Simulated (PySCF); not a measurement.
Gas-phase reaction: 4 CH3SiH2 ⇌ c-Si3H6 + CH4 + (CH3)3SiH

Method: PySCF energies (xtb for GFN2) plus ideal-gas RRHO corrections (1 bar). † marks an energy on the PBE0/def2-TZVP geometry and frequencies; other levels use their own. MP2 freezes the core. 6-31G* has spherical d functions here. Open shells (unrestricted): CH3SiH2 (multiplicity 2); the rest are closed-shell singlets. GFN2 has no spin-polarisation term. B3LYP is the form with VWN-RPA correlation. CH3SiH2, c-Si3H6: computed as isolated molecules; such fragments, hydroxides, amides, oligomers or adducts are transient or little studied in the gas. MP2 isn't extrapolated to the basis-set limit; its ΔH°(298 K) is -485.0 kJ in def2-SVP and -515.5 kJ in def2-TZVPP. The harmonic model lacks anharmonicity and excited electronic states, which grow with temperature; levels with a mode under 35 cm⁻¹ are left out. Internal rotation in CH3SiH2, (CH3)3SiH is treated as a harmonic vibration of one conformer, which makes the entropy rough.

```json
[
 {"level": "B3LYP/6-31G*", "ΔE electronic, kJ": "-505", "ΔH°(298 K), kJ": "-486", "ΔS°(298 K), J/K": "-250", "ΔG°(1000 K), kJ": "-241"},
 {"level": "B3LYP/def2-TZVP†", "ΔE electronic, kJ": "-500", "ΔH°(298 K), kJ": "-481", "ΔS°(298 K), J/K": "-247", "ΔG°(1000 K), kJ": "-240"},
 {"level": "BLYP/def2-TZVP†", "ΔE electronic, kJ": "-488", "ΔH°(298 K), kJ": "-470", "ΔS°(298 K), J/K": "-247", "ΔG°(1000 K), kJ": "-229"},
 {"level": "GFN2-xTB", "ΔE electronic, kJ": "-441", "ΔH°(298 K), kJ": "-427", "ΔS°(298 K), J/K": "-236", "ΔG°(1000 K), kJ": "-198"},
 {"level": "HF/def2-TZVP†", "ΔE electronic, kJ": "-344", "ΔH°(298 K), kJ": "-326", "ΔS°(298 K), J/K": "-247", "ΔG°(1000 K), kJ": "-85"},
 {"level": "M06-2X/def2-TZVP†", "ΔE electronic, kJ": "-512", "ΔH°(298 K), kJ": "-494", "ΔS°(298 K), J/K": "-247", "ΔG°(1000 K), kJ": "-253"},
 {"level": "MP2/def2-TZVPP†", "ΔE electronic, kJ": "-534", "ΔH°(298 K), kJ": "-516", "ΔS°(298 K), J/K": "-247", "ΔG°(1000 K), kJ": "-274"},
 {"level": "PBE/def2-SVP", "ΔE electronic, kJ": "-526", "ΔH°(298 K), kJ": "-508", "ΔS°(298 K), J/K": "-245", "ΔG°(1000 K), kJ": "-268"},
 {"level": "r2SCAN/def2-TZVP†", "ΔE electronic, kJ": "-509", "ΔH°(298 K), kJ": "-490", "ΔS°(298 K), J/K": "-247", "ΔG°(1000 K), kJ": "-249"},
 {"level": "ωB97M-V/def2-TZVP†", "ΔE electronic, kJ": "-558", "ΔH°(298 K), kJ": "-540", "ΔS°(298 K), J/K": "-247", "ΔG°(1000 K), kJ": "-298"}
]
```
ΔH° is lowest at ωB97M-V/def2-TZVP† and highest at HF/def2-TZVP†. No reference value is set beside these.
